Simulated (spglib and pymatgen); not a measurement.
# Li6RuN4: a form to analyse

Space group P4₂/nmc, origin choice 1 (No. 137); a = b = 6.674 Å, c = 4.930 Å, α = β = γ = 90.00°

| atom | site | symmetry | x | y | z |
|---|---|---|---|---|---|
| Li | 4d | 2mm. | 0.0000 | 0.5000 | 0.0972 |
| Li | 8f | ..2 | 0.2861 | 0.2861 | 0.0000 |
| Ru | 2a | -4m2 | 0.0000 | 0.0000 | 0.0000 |
| N | 8g | .m. | 0.2455 | 0.0000 | 0.1912 |

**Question.** Which lines does a powder of this crystal give with Ag Kα radiation (λ = 0.560885 Å)?

**Answer.** Simulated powder pattern, Ag Kα, λ = 0.560885 Å (kinematic, ideal powder, no thermal factors, no anomalous dispersion; the 30 strongest lines at most, above 1 %, up to 2θ = 30°):

```tsv
2θ (°)	d (Å)	I/Imax (%)	hkl
6.81	4.719	56	(110)
8.11	3.965	100	(101)
9.64	3.337	25	(200)
11.65	2.763	9.1	(201)
12.61	2.553	53	(211)
13.07	2.465	4.8	(002)
13.65	2.360	6.7	(220)
14.75	2.185	18	(112)
15.27	2.110	13	(310)
15.90	2.028	23	(301)
16.26	1.983	11	(202)
18.63	1.733	13	(321)
18.94	1.704	22	(222)
19.35	1.668	12	(400)
20.15	1.603	14	(312)
20.25	1.596	4.4	(103)
21.01	1.538	15	(411)
21.66	1.492	6.1	(420)
22.47	1.439	16	(213)
23.42	1.382	3.7	(402)
24.42	1.326	4.9	(332)
24.50	1.322	4.0	(303)
24.74	1.309	3.9	(510)
25.14	1.288	13	(431)+(501)
25.38	1.277	6.5	(422)
26.38	1.229	7.6	(323)
26.99	1.202	7.5	(521)
27.21	1.192	3.6	(114)
28.08	1.156	6.8	(512)+(204)
28.15	1.153	3.5	(413)
```

Structure: Materials Project mp-1030649, relaxed with DFT. (spglib and pymatgen; tolerance 0.01 Å.)
